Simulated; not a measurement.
# MnO (Manganosite): electronic free energy of the static lattice less the lowest against volume, fitted and tested on a withheld row

System: MnO (Manganosite), 2 Mn and 2 O in the cell, space group Fm-3m. From the study “MnO (Manganosite): exchange against strain, a fit and a prediction”.

Method: PBEsol with U = 4 eV on Mn d; plane-wave spin-polarised DFT, collinear, PAW, exchange couplings from one run's states; PAW set soft_1. Settings shared by all rows: cutoff 420 eV, 10×10×5 k-mesh, Fermi-Dirac occupations, smearing width 0.05 eV, search for lower states off, 10×10×5 mesh for the sums, bands up to c42, PAW set soft 1, starting moments 4.2 -4.2 0 0 μB.

Each row is one run; the cell is scaled evenly and the fractional positions agree within 0.0002.

Results; the value marked ? is withheld (times on 4 threads of Intel Xeon 6975P-C (Granite Rapids), shared host):

| volume (Å³/atom) | electronic free energy of the static lattice less the lowest (meV/atom) | time |
| --- | --- | --- |
| 9.7192 | 93.78 | 50 s |
| 10.339 | 23.35 | 52 s |
| 10.659 | 6.38 | 55 s |
| 10.985 | 0.00 | 56 s |
| 11.318 | 3.26 | 58 s |
| 11.658 | ? | 59 s |
| 12.357 | 62.34 | 64 s |

Q: What electronic free energy of the static lattice less the lowest should the row at volume = 11.658 Å³/atom hold? Fit a suitable law to the other rows.

**Law.** Energy against volume follows the Birch–Murnaghan form, which is a polynomial in the Eulerian strain: third order, a cubic in t = (V/10.985)^(−2/3) − 1. In symbols, E = c0 + c1 t + c2 t² + c3 t³, with electronic free energy of the static lattice less the lowest in meV/atom.

**Fit.** Least squares on 6 rows gives c0 = -0.0080353, c1 = 69.2496, c2 = 12001.2 and c3 = 1791.15.

| volume (Å³/atom) | t | computed | fit | computed − fit |
| --- | --- | --- | --- | --- |
| 9.7192 | 0.085042 | 93.78 | 93.776 | 0.004 |
| 10.339 | 0.041232 | 23.35 | 23.376 | -0.026 |
| 10.659 | 0.020287 | 6.38 | 6.351 | 0.029 |
| 10.985 | 0 | 0.00 | -0.008 | 0.008 |
| 11.318 | -0.019712 | 3.26 | 3.277 | -0.017 |
| 12.357 | -0.075462 | 62.34 | 62.338 | 0.002 |

The slope vanishes at t = -0.002887, so the minimum lies at V = 10.985 × (1 + t)^(−3/2) = 11.03 Å³/atom. There B = V d²E/dV² = (4/9)(1 + t)² (d²E/dt²) / V = 154 GPa.

**Prediction.** At volume = 11.658 Å³/atom, t = -0.038866, so the law predicts 15.324 meV/atom. The computed value is 15.28 meV/atom, 0.044 below the prediction. The row lies between fitted rows, so this is an interpolation. The miss is 2.5 times the rms residual of the fit, 0.018.

[Hosts, paths, dates, database ids (printed as entryN), source tags and the programs' standing remarks are cut or masked in the printed files.]

[Where a cell is said to come from a database of computed structures, the database is the Materials Project.]
